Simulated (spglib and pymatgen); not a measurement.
```
Y2HgO4
1.0
    6.79962    -1.80307     0.00000
    6.79962     1.80307     0.00000
   -5.44379     0.00000     8.48409
Y Hg O
4 2 8
Cartesian
  4.97104   0.00000   0.32706
  3.18440   0.00000   8.15703
  7.61192   0.00000   5.93437
  0.54353   0.00000   2.54973
 -2.06182   0.00000   5.60977
 10.21726   0.00000   2.87433
  5.59327   0.00000   7.51988
  2.56217   0.00000   0.96422
 -0.26560   0.00000   4.70112
  8.42105   0.00000   3.78297
 11.93931   0.00000   1.84580
 -3.78387   0.00000   6.63830
  1.06298   0.00000   7.18773
  7.09246   0.00000   1.29637
```

### Question
Compute the reciprocal basis b1, b2, b3 (a_i·b_j = 2π δ_ij).

### Answer
rows in 1/Å:
```
 0.4620  -1.7424   0.2965
 0.4620   1.7424   0.2965
 0.0000   0.0000   0.7406
```

Zone volume 1.192 Å⁻³.

### Question
Reduce the Γ-centred 14×14×6 Monkhorst–Pack mesh by symmetry and time reversal: how many points are left?

### Answer
324 of 1176.

The structure is the DFT-relaxed one (GGA, GGA+U or r2SCAN) of Materials Project entry mp-756103. (spglib and pymatgen; tolerance 0.01 Å.)
